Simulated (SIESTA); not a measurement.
Band structure of CdPdF₆ (P1, 8 atoms in the cell).

```
CdPdF6
1.0
    2.52840     1.45977     4.83510
   -2.52840     1.45977     4.83510
    0.00000    -2.91954     4.83510
Cd Pd F
1 1 6
Direct
  0.50971   0.48185   0.50337
  0.00975   0.00061   0.99132
  0.40041   0.04982   0.78024
  0.59804   0.94909   0.21389
  0.76870   0.40656   0.05933
  0.21785   0.60766   0.95068
  0.05204   0.77936   0.39999
  0.94351   0.22506   0.60118
```

Method of the run: LDA PW92, numerical atomic orbitals DZP, PseudoDojo LDA standard norm-conserving potentials (rewritten from UPF to PSML) (SIESTA 5.4.2).

Settings: XC.functional = LDA; XC.authors = PW92; potentials = PseudoDojo LDA standard; PAO.BasisSize = DZP; PAO.EnergyShift = 0.01 Ry; MeshCutoff = 350 Ry; kgrid.MonkhorstPack = 3 3 3; OccupationFunction = FD; ElectronicTemperature = 10 K; MaxSCFIterations = 150; SCF.Mixer.Method = Pulay; SCF.Mixer.Weight = 0.25; SCF.Mixer.History = 6; SCF.DM.Tolerance = 1.0E-05.

The starting cell comes from a database of computed structures (which also holds hypothetical and non-ambient phases and stackings), without a prior relaxation at this level. Its atoms were displaced at random from the sites of space group no. 148. Values carry the incompleteness of an atom-centred basis.

Predict the gap along the standard path and the places of the band edges.

The gap along the path is 1.64 eV, direct at F to within 0.01 eV. Another conduction valley lies within 0.1 eV, so the order of the valleys is not sure.

Levels in eV from the top of the valence band on the path, bands 37 to 41:
| point | 37 | 38 | 39 | 40 | 41 |
|---|---|---|---|---|---|
| Γ | -1.11 | -0.50 | -0.14 | -0.12 | 2.07 |
| L | -1.09 | -0.76 | -0.43 | -0.13 | 1.66 |
| B1 | -0.94 | -0.42 | -0.29 | -0.12 | 1.72 |
| B | -0.95 | -0.42 | -0.27 | -0.12 | 1.73 |
| Z | -1.11 | -0.45 | -0.43 | -0.37 | 1.82 |
| X | -0.98 | -0.49 | -0.29 | -0.11 | 1.69 |
| Q | -0.97 | -0.49 | -0.28 | -0.11 | 1.69 |
| F | -0.89 | -0.63 | -0.30 | 0.00 | 1.64 |
| P1 | -0.95 | -0.55 | -0.27 | -0.08 | 1.69 |
| P | -0.95 | -0.54 | -0.26 | -0.07 | 1.70 |

Higher empty bands are left out: an atom-centred basis made for the valence describes them poorly.
